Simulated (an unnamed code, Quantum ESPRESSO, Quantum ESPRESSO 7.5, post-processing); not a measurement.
# Screening and band shifts of Sc2NOF MXene, 1 layer

How does Sc2NOF MXene, 1 layer respond to a gate-like field without added charge?

Calculated with Quantum ESPRESSO 7.5; plane-wave DFT, PBE, GBRV ultrasoft pseudopotentials (geometry and cross-check by the unnamed code with PAW datasets; geometry under PBE).

Report form: the programs' logs are mostly left out.

## Step 1: Starting point

The cell holds 5 atoms: 1 F, 2 Sc, 1 N and 1 O. Its edges and angles: a = 3.155 Å, b = 3.155 Å, c = 21.751 Å, α = 90.0°, β = 90.0°, γ = 120.0°. It derives from Sc2NOF. Vacuum lies along c.

## Step 2: Relaxation with the unnamed code

The geometry comes first, from a plane-wave PAW code, so that the later runs on this slab share one structure.

Contents of input.yaml:

```yaml
crystal:
  lattice:
    - [3.15458, 0.0, 0.0]
    - [-1.57729, 2.7319464183, 0.0]
    - [0.0, 0.0, 21.7509642334]
  atoms:
    - { symbol: F, position: [0.3333333333, 0.6666666667, 0.3907872731] }
    - { symbol: Sc, position: [0.6666666667, 0.3333333333, 0.4388498147] }
    - { symbol: "N", position: [0.0, 0.0, 0.4960754719] }
    - { symbol: Sc, position: [0.3333333333, 0.6666666667, 0.5533011291] }
    - { symbol: O, position: [0.6666666667, 0.3333333333, 0.6092127269] }
kpoints:
  mp_grid: { grid: [12, 12, 1] }
hamiltonian:
  xc: pbe
scf:
  occupations: { method: fermi_dirac, width: 0.05 }
  convergence: { dr2_threshold: 1.0e-08 }
efield:
  axis: 3
  dipole_correction: true
  ramp_position: 0.97
  ramp_width: 0.04
relax:
  f_tol: 0.01
  cell: { fix: [c, alpha, beta] }
output:
  write_potential: true
  write_density: true
  volumetric_format: npy
```

On the command line:

```bash
$ dft run input.yaml --threads 4 --pin off --max-ram 8192MiB --backend cpu --events-out ev --progress --plain --runs-dir out
```

Run time: 21 s. Hardware: 4 threads of Arm Neoverse V2, shared host; peak memory 0.53 GiB; 79 s of CPU time.

Step by step:

| step | energy less that of the first step (eV) | largest force component (eV/Å) | pressure (GPa) | volume (Å³) |
| --- | --- | --- | --- | --- |
| 1 | 0.0000 | 6.9316 | 1.27 | 187.45 |
| 2 | -1.6618 | 1.7370 | 0.44 | 193.21 |
| 3 | -1.8126 | 0.2667 | 0.61 | 196.86 |
| 4 | -1.8191 | 0.1279 | -0.02 | 196.21 |
| 5 | -1.8209 | 0.0741 | -0.07 | 197.32 |
| 6 | -1.8212 | 0.0157 | -0.03 | 197.17 |
| 7 | -1.8212 | 0.0003 | -0.02 | 197.16 |
| 8* | -1.8362 | 0.0013 | 0.10 | 197.16 |
| 9 | -1.8360 | 0.0063 | 0.02 | 197.59 |
| 10* | -1.8364 | 0.0063 | 0.02 | 197.59 |

Relaxation steps marked * repeat the geometry before them on a plane-wave basis chosen anew for their cell, so energy and pressure can jump there.

| cell as run | before | after | change |
| --- | --- | --- | --- |
| a (Å) | 3.155 | 3.239 | +2.7 % |
| b (Å) | 3.155 | 3.239 | +2.7 % |

The atoms that moved most (Å, along periodic axes as changes of fractional coordinates times the final cell, across vacuum about the mean position):

| atom | dx | dy | dz | length |
| --- | --- | --- | --- | --- |
| Sc4 | 0.000 | 0.000 | 0.257 | 0.257 |
| O5 | 0.000 | 0.000 | -0.232 | 0.232 |
| Sc2 | 0.000 | 0.000 | 0.104 | 0.104 |
| N3 | 0.000 | 0.000 | -0.097 | 0.097 |
| F1 | 0.000 | 0.000 | -0.032 | 0.032 |

Final coordinates:

```xyz
5
Lattice="3.2388 0.0000 0.0000 -1.6194 2.8049 0.0000 0.0000 0.0000 21.7510" Properties=species:S:1:pos:R:3
F     0.0000    1.8699    8.4676
Sc    1.6194    0.9350    9.6498
N     0.0000    0.0000   10.6928
Sc    0.0000    1.8699   12.2920
O     1.6194    0.9350   13.0192
```

Numbers from this step:

- free energy: -6040.5497 eV
- Fermi energy: -0.5165 eV
- gap by band count: 3.651 eV
- symmetry operations: 6
- dipole along the normal: -0.04516 e·Å
- vacuum level at the upper face over a Fermi level inside the gap: 5.679 eV
- vacuum level at the lower face over a Fermi level inside the gap: 4.779 eV

## Step 3: Ground state: no field

The zero-field run is the reference. tefield and dipfield are on already, so that all runs share k-points and boundary.

Level of this step: plane-wave DFT, PBE, GBRV ultrasoft pseudopotentials (Quantum ESPRESSO 7.5).

Contents of f0.in:

```
&control
  prefix = 'f0'
  outdir = './out'
  pseudo_dir = './pseudo'
  calculation = 'scf'
  tprnfor = .true.
  tefield = .true.
  dipfield = .true.
/
&system
  ibrav = 0
  nat = 5
  ntyp = 4
  ecutwfc = 40
  ecutrho = 200
  occupations = 'smearing'
  smearing = 'fd'
  degauss = 0.004
  edir = 3
  emaxpos = 0.97
  eopreg = 0.04
  eamp = 0.0
/
&electrons
  conv_thr = 1e-09
  mixing_beta = 0.4
  electron_maxstep = 120
  mixing_mode = 'plain'
/
ATOMIC_SPECIES
  F   18.9984  f_pbe_v1.4.uspp.F.UPF
  Sc  44.9559  sc_pbe_v1.uspp.F.UPF
  N   14.0070  n_pbe_v1.2.uspp.F.UPF
  O   15.9990  o_pbe_v1.2.uspp.F.UPF
CELL_PARAMETERS angstrom
  3.23878859254119 0.00000000000000 0.00000000000000
  -1.61939429627059 2.80487319862792 0.00000000000000
  0.00000000000000 0.00000000000000 21.75096423340000
ATOMIC_POSITIONS crystal
  F   0.333333333333 0.666666666667 0.389296549012
  Sc  0.666666666667 0.333333333333 0.443649845820
  N   -0.000000000000 -0.000000000000 0.491598933042
  Sc  0.333333333333 0.666666666667 0.565122896388
  O   0.666666666667 0.333333333333 0.598558191438
K_POINTS automatic
  12 12 1 0 0 0
```

On the command line:

```bash
$ OMP_NUM_THREADS=1 mpirun -n 4 pw.x -nk 4 -in f0.in > f0.out
```

Read from the output:

* free energy: -3951.9271 eV
* Fermi energy: -0.4542 eV
* dipole along the normal: -0.04368 e·Å
* valence top, on the run's zero: -2.369 eV
* conduction bottom, on the run's zero: 1.283 eV
* gap by band count: 3.652 eV

The run needed 15 iterations to bring the estimated error under 1e-09 Ry; the largest force on any atom, held or free, is 0.02 eV/Å.

## Step 4: Electrostatic potential

plot_num = 11 writes the bare and Hartree potential. It leaves out exchange and correlation, which fade slowly, so it flattens close to the surface.

Contents of f0.pot.in:

```
&inputpp
  prefix = 'f0'
  outdir = './out'
  filplot = 'f0.pot.dat'
  plot_num = 11
/
```

On the command line:

```bash
$ OMP_NUM_THREADS=1 mpirun -n 4 pp.x -in f0.pot.in > f0.pot.out
```

Numbers from this step:

```
slope of the potential above                                          : 3.57e-6 eV/Å
upper vacuum line continued to the top atoms, over the valence top    : 7.511 eV
slope of the potential below                                          : -1.41e-5 eV/Å
lower vacuum line continued to the bottom atoms, over the valence top : 6.641 eV
vacuum level at the upper face over the valence top of the mesh       : 7.511 eV
vacuum level at the lower face over the valence top of the mesh       : 6.641 eV
```

The vacuum is flat to 0.1 meV/Å, so its level is well defined. Inside the slab the curve depends on the local part of the pseudopotentials; only the vacuum level has a meaning of its own.

## Step 5: Band structure: no field

A bands run reads the converged density and follows the path given under K_POINTS.

f0.bands.in, as its differences from the input of step 3:

```diff
@@ -1,7 +1,6 @@
 &control
-  prefix = 'f0'
+  prefix = 'f0.bands'
   outdir = './out'
   pseudo_dir = './pseudo'
-  calculation = 'scf'
-  tprnfor = .true.
+  calculation = 'bands'
   tefield = .true.
@@ -22,8 +21,9 @@
   eamp = 0.0
+  nbnd = 26
 /
 &electrons
-  conv_thr = 1e-09
+  conv_thr = 1e-07
   mixing_beta = 0.4
   electron_maxstep = 120
-  mixing_mode = 'plain'
+  mixing_mode = 'local-TF'
 /
@@ -44,3 +44,7 @@
   O   0.666666666667 0.333333333333 0.598558191438
-K_POINTS automatic
-  12 12 1 0 0 0
+K_POINTS crystal_b
+4
+  0.0000000000 0.0000000000 0.0000000000 14
+  0.5000000000 0.0000000000 0.0000000000 14
+  0.3333333333 0.3333333333 0.0000000000 14
+  0.0000000000 0.0000000000 0.0000000000 1
```

On the command line:

```bash
$ cp -r out/f0.save out/f0.bands.save
$ cp out/f0.xml out/f0.bands.xml
$ OMP_NUM_THREADS=1 mpirun -n 4 pw.x -nk 4 -in f0.bands.in > f0.bands.out
```

Band numbers count within the set of bands kept for display. The electronic bands at the labelled points (eV, zero at the highest filled level of the SCF mesh; v1 is the highest filled band, c1 the lowest empty one):

| point | v4 | v3 | v2 | v1 | c1 | c2 | c3 | c4 |
| --- | --- | --- | --- | --- | --- | --- | --- | --- |
| Γ | -2.07 | -0.42 | 0.00 | 0.00 | 4.22 | 4.22 | 4.58 | 5.51 |
| halfway | -1.68 | -0.95 | -0.26 | -0.09 | 3.80 | 4.63 | 4.79 | 5.43 |
| M | -1.33 | -0.94 | -0.46 | -0.38 | 3.65 | 5.27 | 5.54 | 5.61 |
| halfway | -1.41 | -1.26 | -0.59 | -0.17 | 3.86 | 4.93 | 5.18 | 5.55 |
| K | -1.81 | -1.08 | -0.84 | -0.09 | 4.38 | 4.47 | 4.73 | 5.51 |
| halfway | -1.57 | -1.07 | -0.34 | -0.10 | 3.99 | 4.26 | 5.17 | 5.39 |
| Γ | -2.07 | -0.42 | 0.00 | 0.00 | 4.22 | 4.22 | 4.58 | 5.51 |

Along this path the valence top lies at Γ and the conduction bottom at M.

## Step 6: Self-consistent run: field 0.1 V/Å

eamp is the field in Hartree atomic units (1 a.u. = 51.42 V/Å). With dipfield on, it is the field in the vacuum beside an isolated sheet. The run starts from the density of the one before.

f1.in, as its differences from the input of step 3:

```diff
@@ -1,3 +1,3 @@
 &control
-  prefix = 'f0'
+  prefix = 'f1'
   outdir = './out'
@@ -21,3 +21,3 @@
   eopreg = 0.04
-  eamp = 0.0
+  eamp = 0.00194469
 /
@@ -28,2 +28,3 @@
   mixing_mode = 'plain'
+  startingpot = 'file'
 /
```

On the command line:

```bash
$ cp -r out/f0.save out/f1.save
$ OMP_NUM_THREADS=1 mpirun -n 4 pw.x -nk 4 -in f1.in > f1.out
```

Numbers from this step:

* free energy: -3951.9239 eV
* Fermi energy: -0.4167 eV
* dipole along the normal: -0.01922 e·Å
* valence top, on the run's zero: -2.352 eV
* conduction bottom, on the run's zero: 1.299 eV
* gap by band count: 3.651 eV

The dipole goes from -0.0437 to -0.0192 e Å, 0.2446 e Å per V/Å.

## Step 7: Potential by pp.x

Contents of f1.pot.in:

```
&inputpp
  prefix = 'f1'
  outdir = './out'
  filplot = 'f1.pot.dat'
  plot_num = 11
/
```

On the command line:

```bash
$ OMP_NUM_THREADS=1 mpirun -n 4 pp.x -in f1.pot.in > f1.pot.out
```

This step gave:

```
slope of the potential above                                          : 0.1000 eV/Å
upper vacuum line continued to the top atoms, over the valence top    : 7.480 eV
slope of the potential below                                          : 0.09999 eV/Å
lower vacuum line continued to the bottom atoms, over the valence top : 6.642 eV
```

The slope in the vacuum is 0.100 eV/Å for an applied 0.10 V/Å, as it should be.

## Step 8: Self-consistent run: field 0.2 V/Å

f2.in, as its differences from the input of step 6:

```diff
@@ -1,3 +1,3 @@
 &control
-  prefix = 'f1'
+  prefix = 'f2'
   outdir = './out'
@@ -21,3 +21,3 @@
   eopreg = 0.04
-  eamp = 0.00194469
+  eamp = 0.00388938
 /
```

On the command line:

```bash
$ cp -r out/f0.save out/f2.save
$ OMP_NUM_THREADS=1 mpirun -n 4 pw.x -nk 4 -in f2.in > f2.out
```

Numbers from this step:

* free energy: -3951.9232 eV
* Fermi energy: -0.3792 eV
* dipole along the normal: 0.005288 e·Å
* valence top, on the run's zero: -2.335 eV
* conduction bottom, on the run's zero: 1.314 eV
* gap by band count: 3.649 eV

The dipole goes from -0.0437 to 0.0053 e Å, 0.2448 e Å per V/Å.

## Step 9: Potential by pp.x

Contents of f2.pot.in:

```
&inputpp
  prefix = 'f2'
  outdir = './out'
  filplot = 'f2.pot.dat'
  plot_num = 11
/
```

On the command line:

```bash
$ OMP_NUM_THREADS=1 mpirun -n 4 pp.x -in f2.pot.in > f2.pot.out
```

Numbers from this step:

- slope of the potential above: 0.2000 eV/Å
- upper vacuum line continued to the top atoms, over the valence top: 7.449 eV
- slope of the potential below: 0.2000 eV/Å
- lower vacuum line continued to the bottom atoms, over the valence top: 6.644 eV

The slope in the vacuum is 0.200 eV/Å for an applied 0.20 V/Å, as it should be.

## Step 10: Bands along a path: field 0.2 V/Å

f2.bands.in, as its differences from the input of step 5:

```diff
@@ -1,3 +1,3 @@
 &control
-  prefix = 'f0.bands'
+  prefix = 'f2.bands'
   outdir = './out'
@@ -20,3 +20,3 @@
   eopreg = 0.04
-  eamp = 0.0
+  eamp = 0.00388938
   nbnd = 26
```

On the command line:

```bash
$ cp -r out/f2.save out/f2.bands.save
$ cp out/f2.xml out/f2.bands.xml
$ OMP_NUM_THREADS=1 mpirun -n 4 pw.x -nk 4 -in f2.bands.in > f2.bands.out
```

Band numbers count within the set of bands kept for display. Electronic bands along the path, in eV, zero at the highest filled level of the SCF mesh; v1 is the highest filled band, c1 the lowest empty one:

| point | v4 | v3 | v2 | v1 | c1 | c2 | c3 | c4 |
| --- | --- | --- | --- | --- | --- | --- | --- | --- |
| Γ | -2.00 | -0.39 | 0.00 | 0.00 | 4.22 | 4.22 | 4.49 | 5.24 |
| halfway | -1.61 | -0.93 | -0.25 | -0.06 | 3.80 | 4.63 | 4.78 | 5.42 |
| M | -1.26 | -0.91 | -0.41 | -0.37 | 3.65 | 5.25 | 5.53 | 5.66 |
| halfway | -1.36 | -1.22 | -0.56 | -0.13 | 3.86 | 4.92 | 5.18 | 5.59 |
| K | -1.77 | -1.02 | -0.83 | -0.04 | 4.39 | 4.45 | 4.72 | 5.53 |
| halfway | -1.51 | -1.05 | -0.32 | -0.07 | 3.98 | 4.26 | 5.16 | 5.40 |
| Γ | -2.00 | -0.39 | 0.00 | 0.00 | 4.22 | 4.22 | 4.49 | 5.24 |

Upper empty bands that drop with the field can be states of the vacuum, held by the sawtooth; they depend on the cell's width.

Along this path the valence top lies at Γ and the conduction bottom at M. The valence levels at Γ and K lie only 0.04 eV apart, so strain, functional or spin-orbit coupling can change their order.

## Step 11: Ground state: field -0.2 V/Å

f3.in, as its differences from the input of step 8:

```diff
@@ -1,3 +1,3 @@
 &control
-  prefix = 'f2'
+  prefix = 'f3'
   outdir = './out'
@@ -21,3 +21,3 @@
   eopreg = 0.04
-  eamp = 0.00388938
+  eamp = -0.00388938
 /
```

On the command line:

```bash
$ cp -r out/f0.save out/f3.save
$ OMP_NUM_THREADS=1 mpirun -n 4 pw.x -nk 4 -in f3.in > f3.out
```

Numbers from this step:

| Quantity | Value |
| --- | --- |
| free energy | -3951.9407 eV |
| Fermi energy | -0.5268 eV |
| dipole along the normal | -0.09273 e·Å |
| valence top, on the run's zero | -2.405 eV |
| conduction bottom, on the run's zero | 1.249 eV |
| gap by band count | 3.654 eV |

The dipole goes from -0.0437 to -0.0927 e Å, 0.2453 e Å per V/Å.

## Step 12: Electrostatic potential

Contents of f3.pot.in:

```
&inputpp
  prefix = 'f3'
  outdir = './out'
  filplot = 'f3.pot.dat'
  plot_num = 11
/
```

On the command line:

```bash
$ OMP_NUM_THREADS=1 mpirun -n 4 pp.x -in f3.pot.in > f3.pot.out
```

This step gave:

| Property | Result |
| --- | --- |
| slope of the potential above | -0.2000 eV/Å |
| upper vacuum line continued to the top atoms, over the valence top | 7.577 eV |
| slope of the potential below | -0.2000 eV/Å |
| lower vacuum line continued to the bottom atoms, over the valence top | 6.640 eV |

The slope in the vacuum is -0.200 eV/Å for an applied -0.20 V/Å, as it should be.

Each curve counts from the valence top of its own run.

The runs together. Table of potential energy by z:

| z (Å) | potential at 0 V/Å (eV) | potential at 0.1 V/Å (eV) | potential at 0.2 V/Å (eV) | potential at -0.2 V/Å (eV) |
| --- | --- | --- | --- | --- |
| 0 | 6.86 | 6.43 | 6.01 | 7.71 |
| 2 | 6.64 | 6.00 | 5.35 | 7.93 |
| 4 | 6.64 | 6.20 | 5.75 | 7.53 |
| 6 | 6.64 | 6.39 | 6.15 | 7.13 |
| 8 | 2.77 | 2.70 | 2.63 | 2.91 |
| 10 | -8.54 | -8.54 | -8.55 | -8.53 |
| 12 | -8.28 | -8.25 | -8.23 | -8.32 |
| 14 | 6.61 | 6.69 | 6.77 | 6.45 |
| 16 | 7.51 | 7.78 | 8.04 | 6.98 |
| 18 | 7.51 | 7.98 | 8.44 | 6.58 |
| 20 | 7.51 | 8.18 | 8.84 | 6.18 |

## Step 13: Band structure: field -0.2 V/Å

f3.bands.in, as its differences from the input of step 10:

```diff
@@ -1,3 +1,3 @@
 &control
-  prefix = 'f2.bands'
+  prefix = 'f3.bands'
   outdir = './out'
@@ -20,3 +20,3 @@
   eopreg = 0.04
-  eamp = 0.00388938
+  eamp = -0.00388938
   nbnd = 26
```

On the command line:

```bash
$ cp -r out/f3.save out/f3.bands.save
$ cp out/f3.xml out/f3.bands.xml
$ OMP_NUM_THREADS=1 mpirun -n 4 pw.x -nk 4 -in f3.bands.in > f3.bands.out
```

Band numbers count within the set of bands kept for display. The electronic bands at the labelled points (eV, zero at the highest filled level of the SCF mesh; v1 is the highest filled band, c1 the lowest empty one):

| point | v4 | v3 | v2 | v1 | c1 | c2 | c3 | c4 |
| --- | --- | --- | --- | --- | --- | --- | --- | --- |
| Γ | -2.13 | -0.44 | 0.00 | 0.00 | 4.23 | 4.23 | 4.64 | 5.47 |
| halfway | -1.75 | -0.97 | -0.26 | -0.12 | 3.81 | 4.63 | 4.79 | 5.42 |
| M | -1.40 | -0.97 | -0.50 | -0.38 | 3.65 | 5.28 | 5.55 | 5.57 |
| halfway | -1.46 | -1.30 | -0.61 | -0.21 | 3.87 | 4.94 | 5.18 | 5.52 |
| K | -1.85 | -1.15 | -0.84 | -0.14 | 4.37 | 4.48 | 4.73 | 5.49 |
| halfway | -1.64 | -1.09 | -0.35 | -0.12 | 4.00 | 4.25 | 5.18 | 5.39 |
| Γ | -2.13 | -0.44 | 0.00 | 0.00 | 4.23 | 4.23 | 4.64 | 5.47 |

Upper empty bands that drop with the field can be states of the vacuum, held by the sawtooth; they depend on the cell's width.

Along this path the valence top lies at Γ and the conduction bottom at M.

## Step 14: Density by pp.x

plot_num = 0 writes the valence density.

Contents of f0.rho.in:

```
&inputpp
  prefix = 'f0'
  outdir = './out'
  filplot = 'f0.rho.dat'
  plot_num = 0
/
```

On the command line:

```bash
$ OMP_NUM_THREADS=1 mpirun -n 4 pp.x -in f0.rho.in > f0.rho.out
```

Numbers from this step:

```
electrons by integration : 40.00 e
```

The valence density, planar mean oscillates, so the rows of the table below give means over windows of 1 Å about each position, cut where the curve ends. Its maxima inside the range that stand out by 2 % of the span (Å: e/Å³): 8.5: 1.01, 9.7: 1.05, 12.6: 1.22. Its minima: 8.9: 0.532, 11.4: 0.277.

Mean over planes. The valence density, planar mean by z; means over each step:

| z (Å) | valence density, planar mean (e/Å³) |
| --- | --- |
| 5 | 7.1e-6 |
| 6 | 2.4e-4 |
| 7 | 0.0106 |
| 8 | 0.446 |
| 9 | 0.763 |
| 10 | 0.878 |
| 11 | 0.491 |
| 12 | 0.808 |
| 13 | 0.905 |
| 14 | 0.0983 |
| 15 | 0.00295 |
| 16 | 1.1e-4 |

Valence density in the ca plane at fractional y = 0.333, with atoms of Sc and O within 0.2 Å of it. It is the smooth field of the valence electrons, not physical close to the nuclei.

Ten steps, logarithmic in the rise over the least value, from '0' (0.0 e/Å³) to '9' (6.7 e/Å³), each cell a mean:
```
00000000000000000001123665332223565310000000
00000000000000000000136998521235898521000000
00000000000000000000037999621135899631000000
00000000000000000000126898522235787520000000
00000000000000000001123565332223454310000000
00000000000000000001232233443333332100000000
00000000000000000012333223443334321000000000
00000000000000000001232233333233332100000000
```
Columns run along c (16.0 Å, from fractional 0.05 to 0.78 of the cell), rows up along a (3.2 Å). Atoms in or near the plane, at fractional coordinates: Sc at (0.44, 0.67), O at (0.60, 0.67).

The density integrates to 40.000 electrons, as the 40 of the input ask.

## Step 15: Density by pp.x

Contents of f2.rho.in:

```
&inputpp
  prefix = 'f2'
  outdir = './out'
  filplot = 'f2.rho.dat'
  plot_num = 0
/
```

On the command line:

```bash
$ OMP_NUM_THREADS=1 mpirun -n 4 pp.x -in f2.rho.in > f2.rho.out
```

## Step 16: Charge moved by a field of 0.2 V/Å

This step gave:

```
largest charge moved across a plane : 0.001022 e/Å²
dipole step                         : -0.9752 eV
```

The planar mean oscillates, so the rows of the table below give means over windows of 1 Å about each position, cut where the curve ends. Its maxima inside the range that stand out by 2 % of the span (Å: e/Å³): 7.8: 6.2e-4, 8.6: 3.6e-4, 9.5: 3.9e-4, 10.8: 2.0e-5, 12.2: 3.4e-4, 13.1: -2.4e-4. Its minima: 8.3: 1.6e-4, 8.9: 3.4e-5, 10.4: -4.1e-5, 11.3: -3.3e-4, 12.9: -3.4e-4, 13.7: -7.2e-4.

Table of planar mean by z; means over each step:

| z (Å) | planar mean (e/Å³) |
| --- | --- |
| 3 | 9.1e-9 |
| 4 | 1.0e-7 |
| 5 | 1.4e-6 |
| 6 | 1.8e-5 |
| 7 | 1.9e-4 |
| 8 | 4.2e-4 |
| 9 | 1.9e-4 |
| 10 | 1.9e-4 |
| 11 | -1.4e-4 |
| 12 | 9.3e-5 |
| 13 | -3.0e-4 |
| 14 | -5.5e-4 |
| 15 | -1.1e-4 |
| 16 | -1.1e-5 |
| 17 | -8.2e-7 |
| 18 | -5.5e-8 |

The running integral, electrons below z by z:

| z (Å) | running integral, electrons below z (e/Å²) |
| --- | --- |
| 4 | 3.8e-8 |
| 5 | 4.6e-7 |
| 6 | 6.2e-6 |
| 7 | 7.8e-5 |
| 8 | 5.2e-4 |
| 9 | 7.4e-4 |
| 10 | 9.9e-4 |
| 11 | 0.00100 |
| 12 | 8.7e-4 |
| 13 | 8.4e-4 |
| 14 | 3.0e-4 |
| 15 | 3.5e-5 |
| 16 | 2.8e-6 |
| 17 | 1.9e-7 |
| 18 | 1.2e-8 |

(Continued in part 2 of 2.)

[Logs are printed without paths, hosts, clocks, repeated set-up lines and the standing remarks that a program may print on its own settings, such as how far it seeks lower states.]

[Hosts, paths, dates, database ids (printed as entryN), source tags and the programs' standing remarks are cut or masked in the printed files.]

[Maps of the electrostatic potential energy from the unnamed code leave out the sawtooth potential of an applied field or a dipole correction, so their vacuum need not be flat; planar profiles and work functions include it.]
